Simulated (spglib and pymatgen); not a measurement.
# CrCoGe in P6₃/mmc

Space group P6₃/mmc (No. 194); a = b = 4.1005 Å, c = 5.1042 Å, α = β = 90.00°, γ = 120.00°

```json
[
 {"atom": "Cr", "site": "2a", "symmetry": "-3m.", "x": "0.0000", "y": "0.0000", "z": "0.0000"},
 {"atom": "Co", "site": "2c", "symmetry": "-6m2", "x": "0.3333", "y": "0.6667", "z": "0.2500"},
 {"atom": "Ge", "site": "2d", "symmetry": "-6m2", "x": "0.6667", "y": "0.3333", "z": "0.2500"}
]
```

What layers does a cut along (100) meet, and what is the surface unit cell?

Surface mesh 4.101 Å × 5.104 Å, angle 90.0°, area 20.93 Å². The stacking repeats (up to a lateral shift) every 3.551 Å. Layers (atoms within 0.1 Å grouped), per mesh:

| layer | height (Å) | atoms | gap to next (Å) |
|---|---|---|---|
| 1 | 0.00 | Cr2 | 1.18 |
| 2 | 1.18 | Ge Co | 1.18 |
| 3 | 2.37 | Co Ge | 1.18 |

Coordinates from mp-10394 of the Materials Project (computed, not measured). By spglib and pymatgen, symprec 0.01 Å.
